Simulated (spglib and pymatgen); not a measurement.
Space group Pnma (No. 62); a = 7.1884 Å, b = 7.0836 Å, c = 5.5116 Å, α = 90.00°, β = 90.00°, γ = 90.00°

| atom | site | symmetry | x | y | z |
|---|---|---|---|---|---|
| Lu | 4c | .m. | 0.0256 | 0.2500 | 0.1452 |
| Ge | 4c | .m. | 0.1192 | 0.7500 | 0.3581 |
| Pd | 8d | 1 | 0.1858 | 0.0508 | 0.5846 |

In the conventional cell, repeated periodically, the Pd atom at (0.1858, 0.0508, 0.5846) of the first cell is replaced by Sc; no atom relaxes.

### Question
What space group results, and how do the sites split?

### Answer
Triclinic, point group 1 (order 1, from 8), Pearson symbol aP16. Sites in one of the equivalent settings:

Space group P1 (No. 1); a = 5.5116 Å, b = 7.0836 Å, c = 7.1884 Å, α = 90.00°, β = 90.00°, γ = 90.00°

```csv
atom,site,symmetry,x,y,z
Lu,1a,1,0.1452,0.2500,0.0256
Lu,1a,1,0.8548,0.7500,0.9744
Lu,1a,1,0.6452,0.7500,0.4744
Lu,1a,1,0.3548,0.2500,0.5256
Ge,1a,1,0.8581,0.2500,0.3808
Ge,1a,1,0.1419,0.7500,0.6192
Ge,1a,1,0.3581,0.7500,0.1192
Ge,1a,1,0.6419,0.2500,0.8808
Pd,1a,1,0.5846,0.4492,0.1858
Pd,1a,1,0.4154,0.5508,0.8142
Pd,1a,1,0.0846,0.5508,0.3142
Pd,1a,1,0.9154,0.4492,0.6858
Pd,1a,1,0.9154,0.0508,0.6858
Pd,1a,1,0.0846,0.9492,0.3142
Sc,1a,1,0.4154,0.9492,0.8142
Pd,1a,1,0.5846,0.0508,0.1858
```

Coordinates from mp-1189057 of the Materials Project (computed, not measured). Worked out with spglib and pymatgen to 0.01 Å.
